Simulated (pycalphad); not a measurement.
An equivalent pycalphad script:

```python
from pycalphad import Database, equilibrium, calculate, variables as v
import numpy as np
db = Database('COST507.tdb')
comps = ['AL', 'LI', 'MG', 'VA']
phases = ['AL12MG17', 'AL2LI3', 'AL4LI9', 'ALLI', 'ALLIMG_TAU', 'ALMG_BETA', 'ALMG_EPS', 'ALMG_GAMMA', 'BCC_A2', 'FCC_A1', 'HCP_A3', 'LIQUID']
eq = equilibrium(db, comps, phases, {v.X('LI'): 0.0056, v.X('MG'): 0.0032, v.T: np.arange(1100, 349, -20), v.P: 101325, v.N: 1}, output=['HM', 'SM'])
```

All values are pycalphad results on the COST 507 light-alloy database (1999) (1 atm), not direct measurements. The database dates from 1999; later assessments differ in places, in temperatures and in the compounds included. Amounts are mole fractions of atoms. Kinetics are ignored, which matters at the lower temperatures.

Results at three of the temperatures:

```
T = 1080.00 K, P = 101325 Pa, N = 1 mol of atoms
G = -49267 J/mol, H = 33324 J/mol, S = 76.47 J/(mol K)  (SER reference)
chemical potentials (J/mol): Al -48742, Li -109131, Mg -107045
phase             fraction      x(Al)      x(Li)      x(Mg)
LIQUID              1.0000     0.9912     0.0056     0.0032
```

```
T = 980.00 K, P = 101325 Pa, N = 1 mol of atoms
G = -41771 J/mol, H = 30150 J/mol, S = 73.39 J/(mol K)  (SER reference)
chemical potentials (J/mol): Al -41279, Li -98347, Mg -95142
phase             fraction      x(Al)      x(Li)      x(Mg)
LIQUID              1.0000     0.9912     0.0056     0.0032
```

```
T = 860.00 K, P = 101325 Pa, N = 1 mol of atoms
G = -34028 J/mol, H = 15604 J/mol, S = 57.71 J/(mol K)  (SER reference)
chemical potentials (J/mol): Al -33604, Li -87084, Mg -72494
phase             fraction      x(Al)      x(Li)      x(Mg)
FCC_A1              1.0000     0.9912     0.0056     0.0032
```

Changes of the phase set, refined by bisection:

| T (K) | phases above | phases below |
|---|---|---|
| 932.4 | LIQUID | FCC_A1 + LIQUID |
| 929.2 | FCC_A1 + LIQUID | FCC_A1 |

FCC_A1 is fcc.
